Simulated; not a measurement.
# Pb2C (model cell, started as antifluorite): a soft mode frozen in, part 2 of 2

Wanted: the energy along a soft mode of Pb2C (model cell, started as antifluorite) and the structure at the end.

DFT PBEsol, scalar-relativistic, plane waves, PAW; PAW set soft_1.

So far, highest frequency on the path or at a solved wavevector (cm⁻¹): step 2 (phonons on a q mesh) 234. Also lowest frequency on the path (cm⁻¹): step 2 -81.1.

The structure was built from a prototype and need not be the compound's stable phase.

### Step 4. The mode frozen in, largest atomic shift 0.32 Å

The atoms are moved along the unstable eigenvector, the largest shift by 0.32 Å, with the cell fixed.

The input, input.yaml:

```yaml
crystal:
  lattice:
    - [0.0, 0.0, -6.4893353541]
    - [6.4893353541, 0.0, 0.0]
    - [3.244667677, -6.4893353541, -3.244667677]
  atoms:
    - { symbol: C, position: [0.7746558378, 0.2746558378, 0.4506883244] }
    - { symbol: C, position: [0.2253441622, 0.7253441622, 0.5493116756] }
    - { symbol: C, position: [0.5246558378, 0.5246558378, -0.0493116756] }
    - { symbol: C, position: [-0.0246558378, -0.0246558378, 0.0493116756] }
    - { symbol: Pb, position: [0.6226922047, 0.625, 0.25] }
    - { symbol: Pb, position: [0.1273077953, 0.125, 0.25] }
    - { symbol: Pb, position: [0.375, 0.8773077953, 0.75] }
    - { symbol: Pb, position: [0.875, 0.3726922047, 0.75] }
    - { symbol: Pb, position: [0.375, 0.3726922047, 0.75] }
    - { symbol: Pb, position: [0.875, 0.8773077953, 0.75] }
    - { symbol: Pb, position: [0.1273077953, 0.625, 0.25] }
    - { symbol: Pb, position: [0.6226922047, 0.125, 0.25] }
kpoints:
  mp_grid: { grid: [6, 6, 6] }
hamiltonian:
  xc: pbesol
  pseudopotentials: { kind: paw, paw: { folder: soft_1 }, xc_functional: pbe }
scf:
  occupations: { method: methfessel_paxton, width: 0.2 }
output:
  forces: true
  stress: true
  eigenvalues: true
```

Launch:

```
$ dft run input.yaml --threads 4 --pin off --max-ram 10240MiB --backend cpu --events-out ev --progress --plain --runs-dir out
```

Numbers of over 12 decimals in the logs are rounded to 6 here.

The program printed:

```text
[...]
Crystal: 12 atoms, lattice volume = 273.275 Å³
Basis set: ecut = 420 eV, 5397 PW (Γ), exchange–correlation on 90×90×108 points (8 copies of the dense FFT grid, shifted against one another)
Bands: 77, of which v1, the nominal top of the filled ones, is band 64 counted from 1 (63 counted from 0)
Symmetry: 16 space group operations
[...]
k-points: 30 of 216
[...]
k-point 0: bands = [... 60 lower, 9.4151, 9.6305, 10.3451, 10.3991, 10.4373, 10.4373, 10.5244, 10.9433, ... 9 higher]
  k-point 1: bands = [... 60 lower, 8.9384, 9.6881, 9.9501, 9.9997, 10.7284, 10.7284, 11.0124, 11.5656, ... 9 higher]
  k-point 2: bands = [... 60 lower, 9.0517, 9.1184, 9.6076, 9.9589, 11.2787, 11.2787, 11.7234, 12.0483, ... 9 higher]
  k-point 29: bands = [... 60 lower, 9.7339, 9.7339, 10.4503, 10.4503, 11.1534, 11.1534, 11.5500, 11.5500, ... 9 higher]
[key lines of the parts left out:]
SCF converged after 9 iterations
Free energy (F): -95027.430595 eV
Fermi energy:    10.666014 eV
P = ⅓ Tr σ = 0.3243 GPa (3.243 kbar)
```

It took 10 s on 4 threads of Arm Neoverse V2, shared host; peak memory 1.1 GiB; 41 s of CPU time.

Numbers from this step:

```
pressure                         : 0.3243 GPa
energy from the undistorted cell : -2.554 meV/atom
```

The energy, extrapolated to zero smearing, is -2.55 meV/atom against the undistorted cell.

The run ends at a pressure of 0.32 GPa, with forces up to 0.026 eV/Å.

### Step 5. Energy along the mode, all amplitudes (two of the runs are shown above)

An imaginary frequency means negative curvature, so the energy should fall and then rise again as anharmonic terms take over.

Numbers from this step:

| Property | Result |
| --- | --- |
| depth at the lowest point sampled | 2.554 meV/atom |
| largest atomic shift at that point | 0.32 Å |

Table of energy from the parent by largest atomic shift:

```tsv
largest atomic shift (Å)	energy from the parent (meV/atom)
0.000	0
0.040	-0.117
0.080	-0.416
0.140	-1.03
0.220	-1.91
0.320	-2.55
0.450	-1.37
0.600	2.82
```

Displacement at unit largest shift by atom:

```tsv
atom	x (Å)	y (Å)	z (Å)	size
C1	0.00	1.00	0.00	1.00
C2	0.00	-1.00	0.00	1.00
C3	0.00	1.00	0.00	1.00
C4	0.00	-1.00	0.00	1.00
Pb5	0.00	0.00	0.05	0.05
Pb6	0.00	0.00	-0.05	0.05
Pb7	0.05	0.00	0.00	0.05
Pb8	-0.05	0.00	0.00	0.05
Pb9	-0.05	0.00	0.00	0.05
Pb10	0.05	0.00	0.00	0.05
Pb11	0.00	0.00	-0.05	0.05
Pb12	0.00	0.00	0.05	0.05
```

The lowest of the steps tried is at 0.32 Å, 2.55 meV/atom below the parent; the bottom of the well need not coincide with a step.

### Step 6. Relaxing from the distorted cell

Starting from the lowest point found, all atoms and the cell are let go, so that strain and other modes of the same symmetry can join in.

Edit input.yaml of step 4 so:

```diff
@@ -29 +29,6 @@
   eigenvalues: true
+relax:
+  adjacent_minimum: "off"
+  f_tol: 0.002
+  max_steps: 120
+  cell: { stress_tol: 0.03 }
```

The program printed:

```text
[...]
Crystal: 12 atoms, lattice volume = 273.275 Å³
Basis set: ecut = 420 eV, 5397 PW (Γ), exchange–correlation on 90×90×108 points (8 copies of the dense FFT grid, shifted against one another)
Bands: 77, of which v1, the nominal top of the filled ones, is band 64 counted from 1 (63 counted from 0)
Symmetry: 16 space group operations
[...]
k-points: 30 of 216
[...]
SCF iter   1: F=—  HF=-95030.938978 eV  |F-HF|=—  |Δ(HF+E_count)|=         —  Δρ=5.44e-2  dr2=1.96e1  ethr=3.10e-3  ⟨swp⟩=6.6  Hψ=8993  notcnv=0
[...]
SCF iter   9: F=-95027.430595 eV  HF=-95027.430595 eV  |F-HF|=1.21e-8  |Δ(HF+E_count)|=   1.73e-8  S|Δr|=    0.00e0  Δρ=2.45e-6  dr2=4.20e-8  ethr=7.81e-11  ⟨swp⟩=12.4  Hψ=10252  notcnv=0
SCF 1 converged in 9 iterations: F = -95027.430595 eV  dr2 = 4.20e-8
[...]
relax step   1: F+E_penalty+E_count = -95027.43059503 eV  Δ(F+E_penalty+E_count) = +0.000e0 eV  max|allowed force component| = 2.607e-2 eV/Å  Δτ_max = 0.0000 Å  P = +0.324 GPa  Ω = 273.275 Å³  (9 SCF iters, dr2 threshold 1.00e-7 eV, accepted)
Crystal: 12 atoms, lattice volume = 278.394 Å³
Basis set: ecut = 420 eV, 5461 PW (Γ), exchange–correlation on 90×90×108 points (8 copies of the dense FFT grid, shifted against one another)
[...]
SCF iter   6: F=-95027.404247 eV  HF=-95027.404247 eV  |F-HF|=7.00e-9  |Δ(HF+E_count)|=   9.28e-8  S|Δr|=    0.00e0  Δρ=5.03e-6  dr2=1.34e-7  ethr=4.72e-10  ⟨swp⟩=4.0  Hψ=7056  notcnv=0
SCF 2 converged in 6 iterations: F = -95027.404247 eV  dr2 = 1.34e-7
[...]
relax step   2: F+E_penalty+E_count = -95027.40424729 eV  Δ(F+E_penalty+E_count) = +2.635e-2 eV  max|allowed force component| = 1.931e-1 eV/Å  Δτ_max = 0.0285 Å  P = -0.934 GPa  Ω = 278.394 Å³  energy of the carried Pulay correction = -2.002e-3 eV  (6 SCF iters, dr2 threshold 6.04e-7 eV, rejected (line search))
Crystal: 12 atoms, lattice volume = 274.822 Å³
Basis set: ecut = 420 eV, 5421 PW (Γ), exchange–correlation on 90×90×108 points (8 copies of the dense FFT grid, shifted against one another)
[...]
SCF iter   9: F=-95027.432056 eV  HF=-95027.432056 eV  |F-HF|=1.46e-11  |Δ(HF+E_count)|=  7.28e-11  S|Δr|=    0.00e0  Δρ=9.70e-8  dr2=3.93e-11  ethr=1.00e-12  ⟨swp⟩=6.0  Hψ=9387  notcnv=0
SCF 3 converged in 9 iterations: F = -95027.432056 eV  dr2 = 3.93e-11
[...]
relax step   3: F+E_penalty+E_count = -95027.43205637 eV  Δ(F+E_penalty+E_count) = -1.461e-3 eV  max|allowed force component| = 3.738e-3 eV/Å  Δτ_max = 0.0053 Å  P = -0.040 GPa  Ω = 274.822 Å³  energy of the carried Pulay correction = -6.088e-4 eV  (9 SCF iters, accepted)
[...]
relax step   4: F+E_penalty+E_count = -95027.43214052 eV  Δ(F+E_penalty+E_count) = -8.415e-5 eV  max|allowed force component| = 3.380e-3 eV/Å  Δτ_max = 0.0004 Å  P = -0.006 GPa  Ω = 274.668 Å³  energy of the carried Pulay correction = -5.482e-4 eV  (5 SCF iters, dr2 threshold 5.73e-9 eV, accepted)
[...]
relax step   5: F+E_penalty+E_count = -95027.43215422 eV  Δ(F+E_penalty+E_count) = -1.370e-5 eV  max|allowed force component| = 2.856e-3 eV/Å  Δτ_max = 0.0015 Å  P = -0.005 GPa  Ω = 274.680 Å³  energy of the carried Pulay correction = -5.528e-4 eV  (5 SCF iters, dr2 threshold 7.14e-10 eV, accepted)
[...]
relax step   6: F+E_penalty+E_count = -95027.43217240 eV  Δ(F+E_penalty+E_count) = -1.818e-5 eV  max|allowed force component| = 2.242e-4 eV/Å  Δτ_max = 0.0087 Å  P = +0.001 GPa  Ω = 274.766 Å³  energy of the carried Pulay correction = -5.868e-4 eV  (7 SCF iters, dr2 threshold 5.10e-10 eV, accepted)
[...]
SCF iter   4: F=-95027.432758 eV  HF=-95027.432758 eV  |F-HF|=4.37e-11  |Δ(HF+E_count)|=   3.09e-9  S|Δr|=    0.00e0  Δρ=8.44e-8  dr2=3.22e-11  ethr=1.00e-12  ⟨swp⟩=7.9  Hψ=10127  notcnv=0
SCF 7 converged in 4 iterations: F = -95027.432758 eV  dr2 = 3.22e-11
[...]
relax step   7: F+E_penalty+E_count = -95027.43275799 eV  Δ(F+E_penalty+E_count) = -5.856e-4 eV  max|allowed force component| = 2.289e-4 eV/Å  Δτ_max = 0.0000 Å  P = +0.003 GPa  Ω = 274.766 Å³  stress off target by 3.56e-3 GPa  SCF on the basis re-selected at this cell (its energy is not comparable with the rows above)  (4 SCF iters)
basis re-selected at this cell: Δ(F+E_penalty+E_count) = -5.856e-4 eV, ΔP = +0.002 GPa vs the last step (what re-selecting the basis moved, of the pressure what is left beyond the Pulay correction that the steps carried, after the strain that the cell walked since its last selection, with what the two solves' SCF thresholds leave and, on support functions, any second-order correction that the steps lacked; it is no m [...]
SCF converged after 4 iterations
[...]
Free energy (F): -95027.432758 eV
[...]
Internal energy: -95027.443543 eV  (E = F + TS)
E sigma→0 (E₀):  -95027.435454 eV
Entropy (-TS):   0.010785 eV (0.899 meV/atom)
Fermi energy:    10.572896 eV
[...]
--- Forces (eV/Å), atoms counted from 1 ---
  atom   1  C      0.00000000     0.00004506    -0.00000000
  atom   2  C     -0.00000000    -0.00004506     0.00000000
  atom   3  C      0.00000000     0.00004506    -0.00000000
  atom   4  C     -0.00000000    -0.00004506     0.00000000
  atom   5  Pb     0.00000000     0.00000000     0.00022887
  atom   6  Pb    -0.00000000    -0.00000000    -0.00022887
  atom   7  Pb     0.00022887    -0.00000000    -0.00000000
  atom   8  Pb    -0.00022887     0.00000000     0.00000000
  atom   9  Pb    -0.00022887     0.00000000     0.00000000
  atom  10  Pb     0.00022887    -0.00000000    -0.00000000
  atom  11  Pb    -0.00000000    -0.00000000    -0.00022887
  atom  12  Pb     0.00000000     0.00000000     0.00022887
  max |Σ_I F_I| component: 3.38e-17 eV/Å
--- Stress (GPa, compression-positive) ---
        0.003057       0.000000      -0.000000
        0.000000       0.003562      -0.000000
       -0.000000      -0.000000       0.003057
  P = ⅓ Tr σ = 0.0032 GPa (0.032 kbar)
--- Band table (eV; the first three rows and the last of 30) ---
  k-point 0: bands = [... 60 lower, 9.2843, 9.5596, 10.2210, 10.3546, 10.3703, 10.3703, 10.4089, 10.8692, ... 9 higher]
  k-point 1: bands = [... 60 lower, 8.8764, 9.6096, 9.8505, 9.9075, 10.6424, 10.6424, 10.9507, 11.4788, ... 9 higher]
  k-point 2: bands = [... 60 lower, 8.9643, 9.0300, 9.5498, 9.8927, 11.1786, 11.1786, 11.6209, 11.9480, ... 9 higher]
  k-point 29: bands = [... 60 lower, 9.6399, 9.6399, 10.3744, 10.3744, 11.0385, 11.0385, 11.4434, 11.4434, ... 9 higher]
--- Relaxed structure (6 steps of the walk, 5 accepted, 1 SCFs on fresh bases) ---
  F+E_penalty+E_count = -95027.43275799 eV   max|allowed force component| = 2.289e-4 eV/Å   (the final SCF, on the basis selected at the relaxed cell)
  cell:  # Å, volume = 274.7661 Å³
    - [-3.1688398212759033e-19, -2.5011335704373696e-11, -6.492298]
    - [6.492298, -2.5011336242906607e-11, 3.168839821296667e-19]
    - [3.246149, -6.518780, -3.246149]
  atoms:
    - { symbol: C, position: [0.775857, 0.275857, 0.448286] }
    - { symbol: C, position: [0.224143, 0.724143, 0.551714] }
    - { symbol: C, position: [0.525857, 0.525857, -0.051714] }
    - { symbol: C, position: [-0.025857, -0.025857, 0.051714] }
    - { symbol: Pb, position: [0.622380, 0.625000, 0.250000] }
    - { symbol: Pb, position: [0.127620, 0.125000, 0.250000] }
    - { symbol: Pb, position: [0.375, 0.877620, 0.750000] }
    - { symbol: Pb, position: [0.875, 0.372380, 0.750000] }
    - { symbol: Pb, position: [0.375, 0.372380, 0.750000] }
    - { symbol: Pb, position: [0.875000, 0.877620, 0.750000] }
    - { symbol: Pb, position: [0.127620, 0.625000, 0.250000] }
    - { symbol: Pb, position: [0.622380, 0.125000, 0.250000] }
```

Elapsed: 77 s, on 4 threads; peak memory 1.1 GiB; 5 min of CPU time.

The steps of the relaxation:

```tsv
step	energy less that of the first step (eV)	largest force component (eV/Å)	pressure (GPa)	volume (Å³)
1	0.0000	0.0261	0.32	273.28
2	0.0263	0.1931	-0.93	278.39
3	-0.0015	0.0037	-0.04	274.82
4	-0.0015	0.0034	-0.01	274.67
5	-0.0016	0.0029	0.00	274.68
6	-0.0016	0.0002	0.00	274.77
7*	-0.0022	0.0002	0.00	274.77
```

Relaxation steps marked * repeat the geometry before them on a plane-wave basis chosen anew for their cell, so energy and pressure can jump there. Relaxation step 2 was tried and not accepted.

Forces are held to the 16 operations that the run works with; a distortion that breaks them can't arise in this run.

```tsv
conventional cell, symmetrised	before	after	change
a (Å)	6.489	6.492	+0.0 %
b (Å)	6.489	6.492	+0.0 %
c (Å)	12.979	13.038	+0.5 %
volume (Å³/atom)	22.77	22.90	+0.5 %
```

The atoms that moved most (Å, as changes of fractional coordinates times the final cell):

```tsv
atom	dx	dy	dz	length
C2	0.000	-0.016	0.000	0.016
C1	0.000	0.016	0.000	0.016
C4	0.000	-0.016	0.000	0.016
C3	0.000	0.016	0.000	0.016
```

Final coordinates:

```xyz
12
Lattice="0.0000 0.0000 -6.4923 6.4923 0.0000 0.0000 3.2461 -6.5188 -3.2461" Properties=species:S:1:pos:R:3 pbc="T T T"
C     3.2461   -2.9223   -6.4923
C     6.4923   -3.5965   -3.2461
C     3.2461    0.3371   -3.2461
C     0.0000   -0.3371    0.0000
Pb    4.8692   -1.6297   -4.8522
Pb    1.6231   -1.6297   -1.6401
Pb    8.1324   -4.8891   -4.8692
Pb    4.8522   -4.8891   -8.1154
Pb    4.8522   -4.8891   -4.8692
Pb    8.1324   -4.8891   -8.1154
Pb    4.8692   -1.6297   -1.6401
Pb    1.6231   -1.6297   -4.8522
```

This step gave:

```yaml
pressure: 0.003225 GPa
volume_per_atom: 22.90 Å³
```

The distorted start has space group I4_1/amd; the relaxation ends in I4_1/amd.

### Step 7. Outcome

```yaml
unstable_mode_of_the_parent: q = (0.25, -0.5, -0.25), 81i cm⁻¹
depth_at_the_lowest_point_sampled: 2.55 meV/atom
largest_atomic_shift_at_that_point: 0.32 Å
space_group_reached_within_0p01_a: I4_1/amd
energy_gained_over_the_parent_first_relaxation_on_the_mesh_of_the_frozen_mode: 2.73 meV/atom
volume_per_atom_phase_reached: 22.9 Å³
```

Along this mode the structure falls into I4_1/amd, 2.73 meV/atom below the parent. At the parent's cell the well is 2.554 meV/atom deep on the steps tried, with its lowest point at a shift of 0.32 Å. Relaxing atoms and cell changes the gain by +0.18 meV/atom against the lowest step (energies at zero smearing). The modes of the phase reached were not computed on this path. Of the 2 patterns followed to their end from this parent, this one ends 285 meV/atom above the lowest, P4_2/nmc. Each path keeps the symmetry of its pattern, so a lower phase may lie along a pattern not tried. With no gap, or one that is small against the smearing, the frequencies hang on the k mesh and the smearing, most of all near Kohn anomalies. Spin-orbit coupling is left out, which can matter for the heavy elements here. The PAW files were made for PBE and serve the other functionals too. A phonon run warned that its eigensolver left some bands unconverged in a pass. The starting cell was built on a prototype and not taken from a measurement, so the phase need not exist.

[Logs are printed without paths, hosts, clocks, repeated set-up lines and the standing remarks that a program may print on its own settings, such as how far it seeks lower states.]

[Hosts, paths, dates, database ids (printed as entryN), source tags and the programs' standing remarks are cut or masked in the printed files.]
